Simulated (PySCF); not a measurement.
Gas-phase reaction: 3 SnH2F2 = SnF4 + 2 SnH3F

Computed with PySCF (xtb for GFN2) and rigid-rotor harmonic-oscillator thermochemistry at 1 bar. † marks an energy on the PBE0/def2-TZVP geometry and frequencies; other levels use their own. CCSD(T) freezes the core. All species are closed-shell singlets. Sn: scalar-relativistic def2 core potential, no spin-orbit coupling. SnH2F2, SnH3F: computed as isolated molecules; such fragments, hydroxides, amides, oligomers or adducts are transient or little studied in the gas. CCSD(T) isn't extrapolated to the basis-set limit; its ΔH°(298 K) is 45.6 kJ in def2-SVP and 45.1 kJ in def2-TZVPP. The harmonic model lacks anharmonicity and excited electronic states, which grow with temperature; levels with a mode under 35 cm⁻¹ are left out.

```json
[
 {"level": "CCSD(T)/def2-TZVPP†", "ΔE electronic, kJ": "45", "ΔH°(298 K), kJ": "45", "ΔS°(298 K), J/K": "-23", "ΔG°(1200 K), kJ": "72"},
 {"level": "GFN2-xTB", "ΔE electronic, kJ": "77", "ΔH°(298 K), kJ": "83", "ΔS°(298 K), J/K": "-15", "ΔG°(1200 K), kJ": "104"},
 {"level": "M06-2X/def2-TZVP†", "ΔE electronic, kJ": "59", "ΔH°(298 K), kJ": "59", "ΔS°(298 K), J/K": "-23", "ΔG°(1200 K), kJ": "86"},
 {"level": "PBE/def2-TZVP†", "ΔE electronic, kJ": "52", "ΔH°(298 K), kJ": "52", "ΔS°(298 K), J/K": "-23", "ΔG°(1200 K), kJ": "79"},
 {"level": "PBE0/def2-QZVP†", "ΔE electronic, kJ": "51", "ΔH°(298 K), kJ": "51", "ΔS°(298 K), J/K": "-23", "ΔG°(1200 K), kJ": "78"},
 {"level": "PBE0/def2-SVP†", "ΔE electronic, kJ": "56", "ΔH°(298 K), kJ": "56", "ΔS°(298 K), J/K": "-23", "ΔG°(1200 K), kJ": "83"},
 {"level": "PBE0/def2-TZVP", "ΔE electronic, kJ": "51", "ΔH°(298 K), kJ": "51", "ΔS°(298 K), J/K": "-23", "ΔG°(1200 K), kJ": "78"},
 {"level": "LDA/def2-TZVP†", "ΔE electronic, kJ": "56", "ΔH°(298 K), kJ": "55", "ΔS°(298 K), J/K": "-23", "ΔG°(1200 K), kJ": "83"},
 {"level": "ωB97M-V/def2-TZVP†", "ΔE electronic, kJ": "51", "ΔH°(298 K), kJ": "51", "ΔS°(298 K), J/K": "-23", "ΔG°(1200 K), kJ": "78"}
]
```
ΔH° is lowest at CCSD(T)/def2-TZVPP† and highest at GFN2-xTB. No reference value is set beside these.
